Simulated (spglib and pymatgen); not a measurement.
Rb4TmI6: one structure

```cif
data_I36Rb24Tm6
_chemical_formula_sum 'Rb24 Tm6 I36'
_space_group_name_H-M_alt 'R-3c :H'
_space_group_IT_number 167
_space_group_name_Hall '-R 3 2"c'
_cell_length_a 14.28277
_cell_length_b 14.28277
_cell_length_c 17.20539
_cell_angle_alpha 90.000
_cell_angle_beta 90.000
_cell_angle_gamma 120.000
loop_
_atom_site_label
_atom_site_type_symbol
_atom_site_symmetry_multiplicity
_atom_site_Wyckoff_symbol
_atom_site_fract_x
_atom_site_fract_y
_atom_site_fract_z
_atom_site_occupancy
Rb1 Rb 18 e 0.62154 0.62154 0.25000 1
Rb2 Rb 6 a 0.00000 0.00000 0.25000 1
Tm1 Tm 6 b 0.00000 0.00000 0.00000 1
I1 I 36 f 0.19309 0.03406 0.10036 1
```

Q: List the strongest reflections for Mo Kα radiation (λ = 0.71073 Å).

A: Simulated powder pattern, Mo Kα, λ = 0.71073 Å (kinematic, ideal powder, no thermal factors, no anomalous dispersion; the 30 strongest lines at most, above 1 %, up to 2θ = 45°):

| 2θ (°) | d (Å) | I/Imax (%) | hkl |
|---|---|---|---|
| 5.70 | 7.141 | 28 | (1 1 -2 0) |
| 5.77 | 7.063 | 39 | (0 1 -1 2) |
| 9.04 | 4.512 | 9.7 | (2 1 -3 1) |
| 9.89 | 4.123 | 7.6 | (3 0 -3 0) |
| 9.93 | 4.108 | 8.9 | (1 2 -3 2) |
| 11.55 | 3.531 | 14 | (0 2 -2 4) |
| 12.13 | 3.364 | 53 | (1 3 -4 1) |
| 12.81 | 3.187 | 24 | (3 1 -4 2) |
| 12.89 | 3.165 | 75 | (2 1 -3 4) |
| 13.47 | 3.031 | 100 | (2 2 -4 3) |
| 14.24 | 2.868 | 18 | (0006) |
| 15.13 | 2.699 | 19 | (4 1 -5 0) |
| 16.82 | 2.430 | 7.3 | (3 1 -4 5) |
| 17.26 | 2.369 | 26 | (3 2 -5 4) |
| 18.29 | 2.236 | 16 | (2 2 -4 6) |
| 18.56 | 2.203 | 17 | (5 1 -6 1) |
| 18.80 | 2.176 | 7.7 | (2 1 -3 7) |
| 19.02 | 2.151 | 8.7 | (1 5 -6 2) |
| 19.85 | 2.062 | 22 | (6 0 -6 0) |
| 20.49 | 1.998 | 18 | (1 3 -4 7) |
| 20.67 | 1.981 | 8.9 | (5 2 -7 0) |
| 21.85 | 1.875 | 7.8 | (1 6 -7 1) |
| 21.95 | 1.866 | 11 | (1 5 -6 5) |
| 23.69 | 1.731 | 12 | (5 3 -8 2)+(0 7 -7 2) |
| 24.07 | 1.704 | 7.6 | (1 0 -1 10) |
| 24.34 | 1.685 | 9.7 | (2 2 -4 9) |
| 24.81 | 1.654 | 9.6 | (6 1 -7 5) |
| 25.11 | 1.634 | 28 | (3 5 -8 4)+(7 0 -7 4) |
| 30.02 | 1.372 | 11 | (8 1 -9 4) |
| 30.17 | 1.365 | 15 | (5 3 -8 8)+(0 7 -7 8) |

Coordinates from mp-568627 of the Materials Project (computed, not measured). Analysis: spglib and pymatgen, 0.01 Å.
